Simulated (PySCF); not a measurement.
Gas-phase reaction: 2 HBO2 ⇌ B2O2 + O + H2O

Method: PySCF energies plus ideal-gas RRHO corrections (1 bar). 'Table' is the NASA 1993 thermochemical table (part measured, part estimated). † marks an energy on the PBE0/def2-TZVP geometry and frequencies; other levels use their own. MP2 freezes the core. Open shells (unrestricted): O (multiplicity 3, electronic degeneracy 9); the rest are closed-shell singlets. Spin-orbit splitting is ignored; it lowers the true energy and changes the entropy of O. MP2 isn't extrapolated to the basis-set limit; its ΔH°(298 K) is 647.1 kJ in def2-SVP and 661.8 kJ in def2-TZVPP. The harmonic model lacks anharmonicity and excited electronic states, which grow with temperature; levels with a mode under 35 cm⁻¹ are left out. The table's entry may be an old estimate for HBO2, B2O2 (not checked at source).

```json
[
 {"level": "table", "ΔH°(298 K), kJ": "672.6", "minus table": "-", "ΔG°(600 K), kJ": "601.9"},
 {"level": "BLYP/def2-TZVP†", "ΔH°(298 K), kJ": "652.8", "minus table": "-19.8", "ΔG°(600 K), kJ": "583.6"},
 {"level": "MP2/def2-SVP†", "ΔH°(298 K), kJ": "647.1", "minus table": "-25.5", "ΔG°(600 K), kJ": "577.9"},
 {"level": "PBE0/def2-QZVP†", "ΔH°(298 K), kJ": "651.9", "minus table": "-20.7", "ΔG°(600 K), kJ": "582.7"},
 {"level": "PBE0/def2-SVP†", "ΔH°(298 K), kJ": "669.7", "minus table": "-2.9", "ΔG°(600 K), kJ": "600.5"},
 {"level": "PBE0/def2-TZVP", "ΔH°(298 K), kJ": "652.9", "minus table": "-19.7", "ΔG°(600 K), kJ": "583.7"},
 {"level": "r2SCAN/def2-TZVP†", "ΔH°(298 K), kJ": "661.7", "minus table": "-10.9", "ΔG°(600 K), kJ": "592.5"},
 {"level": "ωB97M-V/def2-TZVP†", "ΔH°(298 K), kJ": "660.0", "minus table": "-12.6", "ΔG°(600 K), kJ": "590.8"}
]
```
